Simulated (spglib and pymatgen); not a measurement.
# TaGaNi6 structure problem

A powder of TaGaNi$_{6}$ is tetragonal.

Simulated powder pattern, Cu Kα1, λ = 1.54056 Å (kinematic, ideal powder, no thermal factors, no anomalous dispersion; the 18 strongest lines at most, above 1 %, up to 2θ = 90°):

| 2θ (°) | I/Imax (%) |
|---|---|
| 12.40 | 13 |
| 24.74 | 8.0 |
| 24.95 | 3.9 |
| 27.76 | 9.2 |
| 35.27 | 3.4 |
| 35.42 | 6.7 |
| 37.52 | 4.8 |
| 43.69 | 100 |
| 45.72 | 2.6 |
| 50.73 | 32 |
| 51.20 | 15 |
| 57.24 | 1.9 |
| 57.35 | 1.9 |
| 57.67 | 1.9 |
| 58.81 | 2.6 |
| 63.40 | 2.9 |
| 74.58 | 9.5 |
| 74.96 | 19 |

What lattice and cell parameters give these lines?

Centring P, a = b = 3.596 Å, c = 7.131 Å, α = β = γ = 90.00°. Lines: 12.40° (001), 24.74° (100), 24.95° (002), 27.76° (101), 35.27° (110), 35.42° (102), 37.52° (111), 43.69° (112), 45.72° (103), 50.73° (200), 51.20° (004), 57.24° (210), 57.35° (202), 57.67° (104), 58.81° (211), 63.40° (212), 74.58° (220), 74.96° (204). The structure behind the pattern has space group P4/mmm (No. 123); the lines alone need not fix it.

Structure: Materials Project mp-1217921, relaxed with DFT. Analysis: spglib and pymatgen, 0.01 Å.
